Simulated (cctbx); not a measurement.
## A crystallographic session in cctbx: CrIr2

Library: cctbx 2025.11. The data are simulated by the first script.

## 1. Simulate the data

run.py:

```python
from cctbx import adptbx, crystal, miller, sgtbx, xray
from cctbx.array_family import flex
from iotbx.shelx import hklf
from scitbx import matrix
import scitbx.random

cs = crystal.symmetry(unit_cell=(11.201, 4.564, 5.598, 90, 114.39, 90), space_group_symbol='Hall: -C 2y')  # C2/m
atoms = [  # label, site, U (iso, or U11 U22 U33 U12 U13 U23 in A^2), occupancy
    ("Ir1", (0.4762, 0, 0.7424), (0.0045, 0.0035, 0.0038, 0.0000, 0.0013, 0.0000), 1),
    ("Ir2", (0.3531, 0.5, 0.8975), (0.0047, 0.0030, 0.0045, 0.0000, 0.0016, 0.0000), 1),
    ("Cr1", (0.1875, 0, 0.6271), (0.0061, 0.0112, 0.0063, 0.0000, 0.0028, 0.0000), 1),
]
xs = xray.structure(crystal_symmetry=cs)
for label, site, u, occ in atoms:
    u = adptbx.u_cif_as_u_star(cs.unit_cell(), u) if isinstance(u, tuple) else u
    xs.add_scatterer(xray.scatterer(label, site=site, u=u, occupancy=occ))
xs.set_inelastic_form_factors(1.54184, "sasaki")
xs.show_summary()
p1 = xs.expand_to_p1()
ms = miller.build_set(p1, anomalous_flag=True, d_min=0.83)
flex.set_random_seed(670537)
scitbx.random.set_random_seed(670537)
ms = ms.select(flex.random_double(ms.size()) < 0.5)
i = ms.structure_factors_from_scatterers(p1, algorithm="direct").f_calc().as_intensity_array().data()
i = i * 40000 / flex.max(i)
sig = flex.sqrt(i + flex.pow2(0.06 * i) + 15 ** 2)
noise = scitbx.random.variate(scitbx.random.normal_distribution())(i.size())
data = ms.array(data=i + sig * noise, sigmas=sig).set_observation_type_xray_intensity()
with open("data.hkl", "w") as f:
    data.export_as_shelx_hklf(f)
print("reflections written:", data.size(), " <I/sigma> = %.1f" % flex.mean(data.data() / data.sigmas()))
for h, a, b in list(data.sort("data"))[:12]:
    print("%4d%4d%4d %9.1f %7.1f" % (h + (a, b)))
```

```console
$ python run.py
```

```text
Number of scatterers: 3
At special positions: 3
Unit cell: (11.201, 4.564, 5.598, 90, 114.39, 90)
Space group: C 1 2/m 1 (No. 12)
reflections written: 938  <I/sigma> = 6.5
  -1   1   2   39153.9  2408.4
  -3  -1   0   37470.8  2397.5
  -3   1   0   35825.1  2397.5
   2   0   2   33889.7  1985.5
  -2   0  -2   33674.9  1985.5
  -4   0   2   27529.3  1807.7
   1   3  -2   25739.7  1445.1
   2  -2   2   25698.5  1544.6
   3   3   0   24474.8  1385.3
  -2   2  -2   23908.8  1544.6
   4   2  -2   22794.3  1350.8
   4  -2  -2   22176.2  1350.8
```

Run time: 0.36 s on 1 thread of Arm Neoverse N1, on a shared host, peak memory 0.07 GiB.

## 2. Refinement (right model, isotropic)

run.py:

```python
import math
from cctbx import adptbx, crystal, maptbx, sgtbx, xray
from cctbx.array_family import flex
from cctbx.xray import observations
from iotbx.shelx import hklf
from scitbx.lstbx import normal_eqns_solving
from smtbx import absolute_structure, utils
from smtbx.refinement import constraints, least_squares

cs = crystal.symmetry(unit_cell=(11.201, 4.564, 5.598, 90, 114.39, 90), space_group_symbol='Hall: -C 2y')  # C2/m
atoms = [  # label, site, U (iso, or U11 U22 U33 U12 U13 U23 in A^2), occupancy
    ("Ir1", (0.4734, 0, 0.7416), 0.0200, 1),
    ("Ir2", (0.3532, 0.5, 0.8975), 0.0200, 1),
    ("Cr1", (0.1904, 0, 0.6299), 0.0200, 1),
]
xs = xray.structure(crystal_symmetry=cs)
for label, site, u, occ in atoms:
    u = adptbx.u_cif_as_u_star(cs.unit_cell(), u) if isinstance(u, tuple) else u
    xs.add_scatterer(xray.scatterer(label, site=site, u=u, occupancy=occ))
xs.set_inelastic_form_factors(1.54184, "sasaki")
raw = hklf.reader(file_name="data.hkl").as_miller_arrays(crystal_symmetry=cs, anomalous=True)[0]
merged = raw.eliminate_sys_absent().merge_equivalents()
fo2 = merged.array().set_observation_type_xray_intensity()
print("Rint %.3f, %d unique reflections to %.2f A" % (merged.r_int(), fo2.size(), fo2.d_min()))
for sc in xs.scatterers():
    sc.flags.set_grad_site(True)
    sc.flags.set_grad_u_aniso(sc.flags.use_u_aniso())
    sc.flags.set_grad_u_iso(sc.flags.use_u_iso())
obs = fo2.as_xray_observations()
extra = {}
rep = constraints.reparametrisation(xs, [], utils.connectivity_table(xs), **extra)
ls = least_squares.crystallographic_ls(obs, rep, weighting_scheme=least_squares.mainstream_shelx_weighting(a=0, b=0))
print("cycle     R1     wR2    GooF  max shift (A)")
for cycle in range(8):
    ls.build_up()
    r1, wr2, goof = ls.r1_factor(cutoff_factor=2)[0], ls.wR2(), ls.goof()
    old = xs.sites_cart()
    normal_eqns_solving.levenberg_marquardt_iterations(ls, n_max_iterations=3, tau=1e-06, step_threshold=1e-7)
    big = flex.max((xs.sites_cart() - old).norms())
    print("%4d %7.4f %7.4f %7.3f %9.5f" % (cycle + 1, r1, wr2, goof, big))
    ls.build_up(objective_only=True)
    if abs(ls.wR2() - wr2) < 5e-5 and big < 5e-4:
        break
ls.build_up()
print("final R1 %.4f wR2 %.4f GooF %.3f  parameters %d  data/parameter %.1f" % (ls.r1_factor(cutoff_factor=2)[0], ls.wR2(), ls.goof(), ls.n_parameters, fo2.size() / ls.n_parameters))
cov = ls.covariance_matrix_and_annotations()
su = dict(zip(cov.annotations, (math.sqrt(max(v, 0)) for v in cov.matrix.matrix_packed_u_diagonal())))
a2 = cs.unit_cell().reciprocal_parameters()[0] ** -2
print("atom        x        y        z      Ueq    occ   su(xyz)  su(Uiso or U11)")
for sc in xs.scatterers():
    s = max(su.get(sc.label + k, 0) for k in (".x", ".y", ".z"))
    npd = "" if sc.is_positive_definite_u(cs.unit_cell()) else "  NPD"
    print("%-5s %8.5f %8.5f %8.5f %8.4f %6.3f %8.5f %7.4f%s" % ((sc.label,) + sc.site + (sc.u_iso_or_equiv(cs.unit_cell()), sc.occupancy, s, su.get(sc.label + ".uiso", su.get(sc.label + ".u11", 0) * a2), npd)))
fo = fo2.f_sq_as_f()
fc = fo.structure_factors_from_scatterers(xs, algorithm="direct").f_calc()
diff = fo.f_obs_minus_f_calc(1 / math.sqrt(ls.scale_factor()), fc).average_bijvoet_mates()
m = diff.fft_map(symmetry_flags=maptbx.use_space_group_symmetry, resolution_factor=0.25).apply_volume_scaling()
print("difference map: max %.2f min %.2f rms %.2f" % (m.statistics().max(), m.statistics().min(), m.statistics().sigma()))
peaks = m.peak_search(parameters=maptbx.peak_search_parameters(min_distance_sym_equiv=0.6, max_clusters=6)).all()
near = xs.closest_distances(peaks.sites(), distance_cutoff=4)
sps = cs.special_position_settings(min_distance_sym_equiv=0.5)
for k, (x, h) in enumerate(zip(peaks.sites(), peaks.heights())):
    ss = sps.site_symmetry(x)
    print("Q%-3d %7.4f %7.4f %7.4f %4d %7.2f  %.2f A from %s" % ((k + 1,) + tuple(t % 1 for t in ss.exact_site()) + (ss.multiplicity(), h, near.smallest_distances[k], xs.scatterers()[near.i_seqs[k]].label)))
```

```console
$ python run.py
```

```text
Rint 0.040, 247 unique reflections to 0.83 A
cycle     R1     wR2    GooF  max shift (A)
   1  0.1336  0.3236   5.869   0.03012
   2  0.0221  0.0585   1.061   0.00002
final R1 0.0221 wR2 0.0585 GooF 1.061  parameters 9  data/parameter 27.4
atom        x        y        z      Ueq    occ   su(xyz)  su(Uiso or U11)
Ir1    0.47622  0.00000  0.74231   0.0039  1.000  0.00010  0.0003
Ir2    0.35310  0.50000  0.89751   0.0040  1.000  0.00010  0.0003
Cr1    0.18768  0.00000  0.62739   0.0072  1.000  0.00050  0.0005
difference map: max 1.84 min -1.97 rms 0.50
Q1    0.0722  0.0000  0.0407    4    1.85  0.76 A from Ir2
Q2    0.1183  0.5000  0.7095    4    1.63  1.68 A from Ir1
Q3    0.0701  0.5000  0.3187    4    1.56  0.49 A from Ir1
Q4    0.1332  0.3532  0.1533    8    1.55  1.65 A from Ir2
Q5    0.0307  0.1249  0.1857    8    1.45  1.65 A from Ir2
Q6    0.0166  0.1353  0.3151    8    1.45  1.70 A from Ir1
```

Time: 0.5 s.

## 3. Refinement (right model, anisotropic)

run.py, as its changes from the last script of this kind:

```diff
@@ -12,3 +12,3 @@
-    ("Ir1", (0.4734, 0, 0.7416), 0.0200, 1),
-    ("Ir2", (0.3532, 0.5, 0.8975), 0.0200, 1),
-    ("Cr1", (0.1904, 0, 0.6299), 0.0200, 1),
+    ("Ir1", (0.47622, 0, 0.74231), 0.0039, 1),
+    ("Ir2", (0.3531, 0.5, 0.89751), 0.0040, 1),
+    ("Cr1", (0.18768, 0, 0.62739), 0.0072, 1),
@@ -20,0 +21 @@
+xs.convert_to_anisotropic()
```

```console
$ python run.py
```

```text
Rint 0.040, 247 unique reflections to 0.83 A
cycle     R1     wR2    GooF  max shift (A)
   1  0.0221  0.0585   1.082   0.00044
   2  0.0207  0.0519   0.960   0.00000
final R1 0.0207 wR2 0.0519 GooF 0.960  parameters 18  data/parameter 13.7
atom        x        y        z      Ueq    occ   su(xyz)  su(Uiso or U11)
Ir1    0.47622  0.00000  0.74234   0.0039  1.000  0.00010  0.0004
Ir2    0.35311  0.50000  0.89754   0.0041  1.000  0.00009  0.0003
Cr1    0.18772  0.00000  0.62744   0.0070  1.000  0.00046  0.0011
difference map: max 1.62 min -1.68 rms 0.48
Q1    0.1366  0.3422  0.1522    8    1.66  1.60 A from Ir2
Q2    0.0603  0.0000  0.0309    4    1.60  0.88 A from Ir2
Q3    0.0293  0.1397  0.1828    8    1.49  1.68 A from Ir2
Q4    0.1184  0.5000  0.7064    4    1.47  1.69 A from Ir1
Q5    0.0174  0.1524  0.3119    8    1.39  1.62 A from Ir1
Q6    0.1205  0.3612  0.6881    8    1.29  1.87 A from Ir1
```

Time: 0.49 s.

## 4. Refinement

run.py, as its changes from the last script of this kind:

```diff
@@ -12,3 +12,3 @@
-    ("Ir1", (0.47622, 0, 0.74231), 0.0039, 1),
-    ("Ir2", (0.3531, 0.5, 0.89751), 0.0040, 1),
-    ("Cr1", (0.18768, 0, 0.62739), 0.0072, 1),
+    ("Ir1", (0.4708, 0, 0.6554), 0.0200, 1),
+    ("Ir2", (0.3342, 0.5, 0.8399), 0.0200, 1),
+    ("Cr1", (0.1755, 0, 0.6399), 0.0200, 1),
@@ -21 +20,0 @@
-xs.convert_to_anisotropic()
@@ -35 +34 @@
-for cycle in range(8):
+for cycle in range(10):
@@ -39 +38 @@
-    normal_eqns_solving.levenberg_marquardt_iterations(ls, n_max_iterations=3, tau=1e-06, step_threshold=1e-7)
+    normal_eqns_solving.levenberg_marquardt_iterations(ls, n_max_iterations=3, tau=0.0001, step_threshold=1e-7)
```

```console
$ python run.py
```

```text
Rint 0.040, 247 unique reflections to 0.83 A
cycle     R1     wR2    GooF  max shift (A)
   1  0.8538  0.9672  17.544   0.52784
   2  0.7100  0.8751  15.874   0.27284
   3  0.6646  0.8343  15.134   0.01312
   4  0.6640  0.8337  15.123   0.00344
   5  0.6634  0.8336  15.120   0.02468
   6  0.6613  0.8330  15.111   0.01569
   7  0.6602  0.8334  15.117   0.00986
   8  0.6596  0.8338  15.124   0.00646
   9  0.6592  0.8340  15.129   0.00439
  10  0.6588  0.8342  15.131   0.00307
final R1 0.6585 wR2 0.8343 GooF 15.133  parameters 9  data/parameter 27.4
atom        x        y        z      Ueq    occ   su(xyz)  su(Uiso or U11)
Ir1    0.49021  0.00000  0.66445   0.0056  1.000  0.00448  0.0075
Ir2    0.36518  0.50000  0.79484   0.0198  1.000  0.00429  0.0090
Cr1    0.17076  0.00000  0.73501   0.0001  1.000  0.01427  0.0170
difference map: max 305.02 min -210.35 rms 36.03
Q1    0.0118  0.5000  0.3481    4  319.78  0.06 A from Ir1
Q2    0.1320  0.0000  0.1919    4  269.44  0.07 A from Ir2
Q3    0.0392  0.5000  0.1721    4  267.09  1.09 A from Ir1
Q4    0.1588  0.0000  0.0203    4  227.22  1.17 A from Ir2
Q5    0.2005  0.0000  0.5113    4  203.20  1.42 A from Cr1
Q6    0.1858  0.0000  0.6936    4  101.27  0.34 A from Cr1
```

Time: 0.84 s.

This run holds a fault made on purpose: start far from the minimum.

## 5. Refinement

run.py, as its changes from the last script of this kind:

```diff
@@ -12,3 +12,3 @@
-    ("Ir1", (0.4708, 0, 0.6554), 0.0200, 1),
-    ("Ir2", (0.3342, 0.5, 0.8399), 0.0200, 1),
-    ("Cr1", (0.1755, 0, 0.6399), 0.0200, 1),
+    ("W1", (0.47622, 0, 0.74231), 0.0039, 1),
+    ("Ir1", (0.3531, 0.5, 0.89751), 0.0040, 1),
+    ("Cr1", (0.18768, 0, 0.62739), 0.0072, 1),
@@ -20,0 +21 @@
+xs.convert_to_anisotropic()
@@ -34 +35 @@
-for cycle in range(10):
+for cycle in range(12):
@@ -38 +39 @@
-    normal_eqns_solving.levenberg_marquardt_iterations(ls, n_max_iterations=3, tau=0.0001, step_threshold=1e-7)
+    normal_eqns_solving.levenberg_marquardt_iterations(ls, n_max_iterations=3, tau=1e-06, step_threshold=1e-7)
```

```console
$ python run.py
```

```text
Rint 0.040, 247 unique reflections to 0.83 A
cycle     R1     wR2    GooF  max shift (A)
   1  0.0492  0.1740   3.218   0.00662
   2  0.0251  0.0770   1.425   0.00000
final R1 0.0251 wR2 0.0770 GooF 1.425  parameters 18  data/parameter 13.7
atom        x        y        z      Ueq    occ   su(xyz)  su(Uiso or U11)
W1     0.47624  0.00000  0.74251   0.0012  1.000  0.00014  0.0005
Ir1    0.35312  0.50000  0.89771   0.0050  1.000  0.00014  0.0005
Cr1    0.18769  0.00000  0.62622   0.0078  1.000  0.00068  0.0016
difference map: max 2.78 min -2.05 rms 0.54
Q1    0.0505  0.5000  0.3162    4    2.91  0.34 A from W1
Q2    0.1373  0.3515  0.1632    8    1.69  1.65 A from Ir1
Q3    0.1177  0.5000  0.7179    4    1.58  1.65 A from W1
Q4    0.0488  0.0000  0.0228    4    1.48  1.00 A from Ir1
Q5    0.0187  0.1803  0.1470    8    1.47  1.58 A from W1
Q6    0.1312  0.0000  0.3407    4    1.38  1.42 A from Ir1
```

Time: 0.5 s.

This run holds a fault made on purpose: wrong element: W1 is Ir.

## 6. Refinement

run.py, as its changes from the last script of this kind:

```diff
@@ -12,3 +12,2 @@
-    ("W1", (0.47622, 0, 0.74231), 0.0039, 1),
-    ("Ir1", (0.3531, 0.5, 0.89751), 0.0040, 1),
-    ("Cr1", (0.18768, 0, 0.62739), 0.0072, 1),
+    ("Ir1", (0.47622, 0, 0.74231), 0.0039, 1),
+    ("Ir2", (0.3531, 0.5, 0.89751), 0.0040, 1),
```

```console
$ python run.py
```

```text
Rint 0.040, 247 unique reflections to 0.83 A
cycle     R1     wR2    GooF  max shift (A)
   1  0.2454  0.5177   9.449   0.02522
   2  0.2028  0.4589   8.378   0.00505
   3  0.2034  0.4575   8.351   0.00054
   4  0.2035  0.4575   8.351   0.00006
final R1 0.2035 wR2 0.4575 GooF 8.351  parameters 12  data/parameter 20.6
atom        x        y        z      Ueq    occ   su(xyz)  su(Uiso or U11)
Ir1    0.47508  0.00000  0.73980  -0.0064  1.000  0.00081  0.0032  NPD
Ir2    0.35242  0.50000  0.89159  -0.0040  1.000  0.00096  0.0031  NPD
difference map: max 78.62 min -15.67 rms 6.77
Q1    0.1873  0.0000  0.6198    4   79.99  2.71 A from Ir2
Q2    0.1461  0.0000  0.0758    4   68.29  0.18 A from Ir2
Q3    0.0196  0.5000  0.2488    4   64.92  0.07 A from Ir1
Q4    0.0465  0.0000  0.1982    4    8.58  1.42 A from Ir2
Q5    0.0867  0.5000  0.8318    4    7.70  1.14 A from Ir1
Q6    0.0985  0.0911  0.4289    8    7.52  2.10 A from Ir1
```

Run time: 0.61 s on 1 thread of Arm Neoverse N1, on a shared host, peak memory 0.09 GiB.

This run holds a fault made on purpose: atom left out: Cr1.

[Logs are printed without paths, hosts, clocks, repeated set-up lines and the standing remarks that a program may print on its own settings, such as how far it seeks lower states.]
